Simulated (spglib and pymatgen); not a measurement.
Simulated powder pattern, Cu Kα, λ = 1.54184 Å (kinematic, ideal powder, no thermal factors, no anomalous dispersion; the 14 strongest lines at most, above 1 %, up to 2θ = 90°):

| 2θ (°) | I/Imax (%) |
|---|---|
| 19.84 | 17 |
| 19.98 | 17 |
| 32.86 | 42 |
| 38.43 | 97 |
| 38.66 | 100 |
| 38.85 | 46 |
| 38.93 | 49 |
| 40.31 | 70 |
| 40.60 | 65 |
| 62.10 | 25 |
| 62.37 | 24 |
| 68.90 | 58 |
| 82.33 | 18 |
| 82.91 | 19 |

### Question
Pick the candidate that matches the pattern.
(A) CePt2Au3, Imm2 (No. 44), a = 5.4546 Å, b = 5.5126 Å, c = 7.6640 Å, α = β = γ = 90.00°
(B) CeBPt3, P4mm (No. 99), a = b = 3.9976 Å, c = 5.1441 Å, α = β = γ = 90.00°
(C) CeSiPt3, P4mm (No. 99), a = b = 4.0768 Å, c = 5.4926 Å, α = β = γ = 90.00°
(D) CeSiPt, I4₁md (No. 109), a = b = 4.1750 Å, c = 14.5871 Å, α = β = γ = 90.00°

### Answer
A, CePt2Au3, Imm2 (No. 44), a = 5.4546 Å, b = 5.5126 Å, c = 7.6640 Å, α = β = γ = 90.00°

Other candidates: CeSiPt3, DFT-relaxed, Materials Project mp-1207119; CeBPt3, DFT-relaxed, Materials Project mp-22435; CeSiPt, DFT-relaxed, Materials Project mp-1072580.

Coordinates from mp-1226653 of the Materials Project (computed, not measured). By spglib and pymatgen, symprec 0.01 Å.
